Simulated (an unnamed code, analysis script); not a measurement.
Some values are withheld and marked by numbers in brackets.

**MnO2: E(q) by the generalised Bloch theorem**

It takes space group R-3m (No. 166, trigonal). Conventional cell: a = 2.857 Å, b = 2.857 Å, c = 13.752 Å, α = 90.00°, β = 90.00°, γ = 120.00°. Mn has 6 O at 1.90 Å nearest. Nearest to O lie 3 Mn at 1.90 Å. Farther neighbours and most contacts between anions are not listed.

```xyz
3
Lattice="1.4284 0.8247 4.5839 -1.4284 0.8247 4.5839 0.0000 -1.6494 4.5839" Properties=species:S:1:pos:R:3 pbc="T T T"
Mn    0.0000    0.0000    0.0000
O     0.0000    0.0000    3.6355
O     0.0000    0.0000   10.1163
```

| Property | Result |
| --- | --- |
| method | PBE, PAW set soft_2; spin spirals by the generalised Bloch theorem, no spin–orbit coupling (and 2 further levels or steps) |
| program | unnamed code and analysis script 1 |
| settings of one run | cutoff 420 eV, 12×12×12 k-mesh, Fermi-Dirac occupations, smearing width 0.025 eV, cone angle 90 °, wavevectors 7, starting moments 2.49 0 0 μB |
| notes | No spin model is given, since the independent points are too few for the number of shells that the script fitted. Without a U, semilocal functionals delocalise the d or f electrons of such compounds, which shrinks moments, overestimates superexchange, narrows or closes the gap and can change the order. |
| lowest point of the path | [1] |
| highest point | 0 meV a magnetic atom |

Fill in the bracketed values.

[1] lowest point of the path (MnO2): q = (0.833, 0.167, 0.5), -19.5 meV a magnetic atom from q = 0. The state at q = (0.833, 0.167, 0.5) lies 19.5 meV a magnetic atom below the ferromagnetic start, so that start is not the lowest state.

Measured cost of this study's runs, whether or not they are used above (unnamed code, MnO2, 3 atoms, cutoff 420 eV), on shared hosts:

| run | level | k-mesh | hardware | runs | wall time |
| --- | --- | --- | --- | --- | --- |
| SCF | PBE, spin-polarised | 6×6×6 | 2 threads of Arm Neoverse V2 | 1 | 1.8 s |
| SCF, from a saved state | PBE, spin spiral | 12×12×12 | 1 thread of Arm Neoverse V2 | 7 | 38 s to 6.7 min each |

Each time is that of one step. Some steps read the files of earlier runs, which need not all be listed here.

[Logs and program files are shortened in this print: banners, set-up blocks, solver, clock and traceback lines can be left out without a mark of their own.]

[Logs are printed without paths, hosts, clocks, repeated set-up lines and the standing remarks that a program may print on its own settings, such as how far it seeks lower states.]

[Hosts, paths, dates, database ids (printed as entryN), source tags and the programs' standing remarks are cut or masked in the printed files.]
